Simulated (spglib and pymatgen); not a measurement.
Ba3Dy2WO9 structure problem

```cif
data_Ba12Dy8O36W4
_chemical_formula_sum 'Ba12 Dy8 W4 O36'
_space_group_name_H-M_alt 'Immm'
_space_group_IT_number 71
_space_group_name_Hall '-I 2 2'
_cell_length_a 6.10431
_cell_length_b 8.65449
_cell_length_c 18.32877
_cell_angle_alpha 90.000
_cell_angle_beta 90.000
_cell_angle_gamma 90.000
loop_
_atom_site_label
_atom_site_type_symbol
_atom_site_symmetry_multiplicity
_atom_site_Wyckoff_symbol
_atom_site_fract_x
_atom_site_fract_y
_atom_site_fract_z
_atom_site_occupancy
Ba1 Ba 4 h 0.00000 0.23360 0.50000 1
Ba2 Ba 8 l 0.00000 0.25990 0.16020 1
Dy1 Dy 2 a 0.00000 0.00000 0.00000 1
Dy2 Dy 4 i 0.00000 0.00000 0.32800 1
Dy3 Dy 2 d 0.00000 0.50000 0.00000 1
W1 W 4 j 0.50000 0.00000 0.16580 1
O1 O 4 g 0.00000 0.24680 0.00000 1
O2 O 8 l 0.00000 0.27130 0.33040 1
O3 O 8 m 0.24910 0.00000 0.41050 1
O4 O 8 m 0.27040 0.00000 0.24030 1
O5 O 8 m 0.27140 0.00000 0.08970 1
```

Task: With the formal charges Ba +2, Dy +3, W +6, O -2, give the electrostatic site potentials and the Ewald energy per formula unit.

Result: Ewald energy -530.78 eV per Ba3Dy2WO9 (-51212 kJ/mol). Potentials: Ba (4h) -18.66 V, Ba (8l) -17.80 V, Dy (2a) -32.79 V, Dy (4i) -32.59 V, Dy (2d) -35.24 V, W (4j) -58.25 V, O (4g) 18.42 V, O (8l) 24.31 V, O (8m at 0.249, 0.000, 0.410) 18.02 V, O (8m at 0.270, 0.000, 0.240) 25.03 V, O (8m at 0.271, 0.000, 0.090) 24.36 V (zero of potential: the cell average). This is the point-charge term alone, without repulsion, polarisation or covalency.

Coordinates from mp-1228348 of the Materials Project (computed, not measured). Analysis: spglib and pymatgen, 0.01 Å.
